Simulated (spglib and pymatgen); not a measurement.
```cif
data_Ho4Ir4Sb4
_chemical_formula_sum 'Ho4 Sb4 Ir4'
_space_group_name_H-M_alt 'Pnma'
_space_group_IT_number 62
_space_group_name_Hall '-P 2ac 2n'
_cell_length_a 7.13511
_cell_length_b 4.50436
_cell_length_c 7.82620
_cell_angle_alpha 90.000
_cell_angle_beta 90.000
_cell_angle_gamma 90.000
loop_
_atom_site_label
_atom_site_type_symbol
_atom_site_symmetry_multiplicity
_atom_site_Wyckoff_symbol
_atom_site_fract_x
_atom_site_fract_y
_atom_site_fract_z
_atom_site_occupancy
Ho1 Ho 4 c 0.01241 0.25000 0.30640 1
Sb1 Sb 4 c 0.17864 0.25000 0.91143 1
Ir1 Ir 4 c 0.20830 0.75000 0.08686 1
```

Problem. What layers does a cut along (010) meet, and what is the surface unit cell?

Solution. Surface mesh 7.135 Å × 7.826 Å, angle 90.0°, area 55.84 Å². The stacking repeats (up to a lateral shift) every 4.504 Å. Layers (atoms within 0.1 Å grouped), per mesh:

```csv
layer,height (Å),atoms,gap to next (Å)
1,0.00,Ho2 Ir2 Sb2,2.25
2,2.25,Ho2 Ir2 Sb2,2.25
```

The structure is the DFT-relaxed one (GGA, GGA+U or r2SCAN) of Materials Project entry mp-1212101. Worked out with spglib and pymatgen to 0.01 Å.
